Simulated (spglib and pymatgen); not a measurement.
# YbInCu$_{4}$ in F-43m

Space group F-43m (No. 216); a = b = c = 7.175 Å, α = β = γ = 90.00°

```tsv
atom	site	symmetry	x	y	z
Yb	4c	-43m	0.2500	0.2500	0.2500
In	4a	-43m	0.0000	0.0000	0.0000
Cu	16e	.3m	0.6253	0.6253	0.6253
```

In the conventional cell, repeated periodically, the Cu atom at (0.6253, 0.6253, 0.6253) of the first cell is removed; no atom relaxes.

**Question.** Which space group has the crystal after this change?

**Answer.** Trigonal, point group 3m (order 6, from 24), Pearson symbol hR23. (No energy is implied.) Sites in one of the equivalent settings:

Space group R3m, hexagonal axes (No. 160); a = b = 10.1471 Å, c = 12.4276 Å, α = β = 90.00°, γ = 120.00°

| atom | site | symmetry | x | y | z |
|---|---|---|---|---|---|
| Yb | 3a | 3m | 0.0000 | 0.0000 | 0.2500 |
| In | 3a | 3m | 0.0000 | 0.0000 | 0.0000 |
| Cu | 18c | 1 | 0.0004 | 0.2502 | 0.1249 |
| Cu | 9b | .m | 0.5000 | 0.5000 | 0.6253 |
| Yb | 9b | .m | 0.5000 | 0.5000 | 0.2500 |
| In | 9b | .m | 0.0000 | 0.5000 | 0.0000 |
| Cu | 9b | .m | 0.5004 | 0.2502 | 0.1249 |
| Cu | 9b | .m | 0.1671 | 0.0835 | 0.4582 |

Structure: Materials Project mp-569661, relaxed with DFT. By spglib and pymatgen, symprec 0.01 Å.
